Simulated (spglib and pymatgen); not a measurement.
Space group Cmmm (No. 65); a = 4.894 Å, b = 8.686 Å, c = 4.013 Å, α = 90.00°, β = 90.00°, γ = 90.00°

| atom | site | symmetry | x | y | z |
|---|---|---|---|---|---|
| Dy | 2b | mmm | 0.0000 | 0.5000 | 0.0000 |
| Ga | 2d | mmm | 0.5000 | 0.5000 | 0.5000 |
| Co | 4i | m2m | 0.0000 | 0.1840 | 0.0000 |
| Co | 4f | ..2/m | 0.2500 | 0.2500 | 0.5000 |

Problem. List all atoms of the conventional cell.

Solution. 12 atoms, in fractional coordinates:

| atom | x | y | z |
|---|---|---|---|
| Dy | 0.0000 | 0.5000 | 0.0000 |
| Dy | 0.5000 | 0.0000 | 0.0000 |
| Ga | 0.0000 | 0.0000 | 0.5000 |
| Ga | 0.5000 | 0.5000 | 0.5000 |
| Co | 0.0000 | 0.1840 | 0.0000 |
| Co | 0.0000 | 0.8160 | 0.0000 |
| Co | 0.5000 | 0.3160 | 0.0000 |
| Co | 0.5000 | 0.6840 | 0.0000 |
| Co | 0.2500 | 0.2500 | 0.5000 |
| Co | 0.2500 | 0.7500 | 0.5000 |
| Co | 0.7500 | 0.2500 | 0.5000 |
| Co | 0.7500 | 0.7500 | 0.5000 |

Structure: Materials Project mp-1225686, relaxed with DFT. By spglib and pymatgen, symprec 0.01 Å.
